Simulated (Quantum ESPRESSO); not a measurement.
```
CELL_PARAMETERS angstrom
      0.00000     5.98778     5.98778
      5.98778     0.00000     5.98778
      5.98778     5.98778     0.00000
ATOMIC_POSITIONS crystal
  K  0.50000 0.50000 0.50000
  Cs 0.75000 0.75000 0.75000
  Cs 0.25000 0.25000 0.25000
  Sb 0.00000 0.00000 0.00000
  Br 0.76473 0.23527 0.23527
  Br 0.23527 0.76473 0.76473
  Br 0.23527 0.76473 0.23527
  Br 0.76473 0.23527 0.76473
  Br 0.23527 0.23527 0.76473
  Br 0.76473 0.76473 0.23527
```
Geometry: a computed entry of the Materials Project; it was not checked against measured cells. It is Cs2KSbBr6 in Fm-3m; whether this form has been observed was not checked. Stability against distortions was not tested.

A lattice sum over point charges, one formal value an element (Cs +1, K +1, Sb +3, Br -1), with no Sternheimer factor, costs far less than a self-consistent run. Taken along the main axis of each site's self-consistent tensor, it gives:

```json
[
 {"site": "Br (atoms 5, 6, 7, 8, 9, 10)", "V along that axis, point charges (a.u.)": "0.034"}
]
```

Task: How do the values of a PBE PAW density (pw.x of a modified build of Quantum ESPRESSO, JTH datasets) with the all-electron reconstruction of Petrilli and co-workers compare?

Result: 
| site | Vzz, PAW (a.u.) | PAW over point charges |
|---|---|---|
| Br | 2.330 | 68 |
  Cores are frozen. Against all-electron runs on small test molecules, this scheme's |Vzz| missed by −5 % on Br.
